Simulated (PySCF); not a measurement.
Gas-phase reaction: 2 HBO2 + 2 OH + H2 → 2 B(OH)3

Computed with PySCF and rigid-rotor harmonic-oscillator thermochemistry at 1 bar. † marks an energy on the PBE0/def2-TZVP geometry and frequencies. MP2 and CCSD(T) freeze the core. Open shells (unrestricted): OH (multiplicity 2, electronic degeneracy 4); the rest are closed-shell singlets. Spin-orbit splitting is ignored; it lowers the true energy and changes the entropy of OH. B3LYP is the form with VWN-RPA correlation. MP2 isn't extrapolated to the basis-set limit; its ΔH°(298 K) is -986.5 kJ in def2-SVP and -1010.4 kJ in def2-TZVPP. CCSD(T) isn't extrapolated to the basis-set limit; its ΔH°(298 K) is -948.9 kJ in def2-SVP and -971.3 kJ in def2-TZVPP. The harmonic model lacks anharmonicity and excited electronic states, which grow with temperature; levels with a mode under 35 cm⁻¹ are left out. Internal rotation in B(OH)3 is treated as a harmonic vibration of one conformer, which makes the entropy rough.

ΔH° and ΔS° at 298 K: B3LYP/def2-TZVP† -925 kJ, -443 J/K; BLYP/def2-TZVP† -885 kJ, -443 J/K; CCSD(T)/def2-SVP† -949 kJ, -443 J/K; HF/def2-TZVP† -789 kJ, -443 J/K; MP2/def2-TZVPP† -1010 kJ, -443 J/K.

Task: With the heat capacities included, give log10 K (1 bar) at 600, 1000, 1200, 2000, 2500 K from B3LYP/def2-TZVP†, BLYP/def2-TZVP†, CCSD(T)/def2-SVP†, HF/def2-TZVP†, MP2/def2-TZVPP†.

Result: 
```
T (K)  B3LYP/def2-TZVP†  BLYP/def2-TZVP†  CCSD(T)/def2-SVP†  HF/def2-TZVP†  MP2/def2-TZVPP†
-----  ----------------  ---------------  -----------------  -------------  ---------------
600                57.1             53.7               59.2           45.3             64.6
1000               24.8             22.8               26.1           17.7             29.3
1200               16.8             15.1               17.8           10.9             20.5
2000                0.9             -0.1                1.6           -2.6              3.2
2500               -3.7             -4.5               -3.2           -6.5             -1.9
```
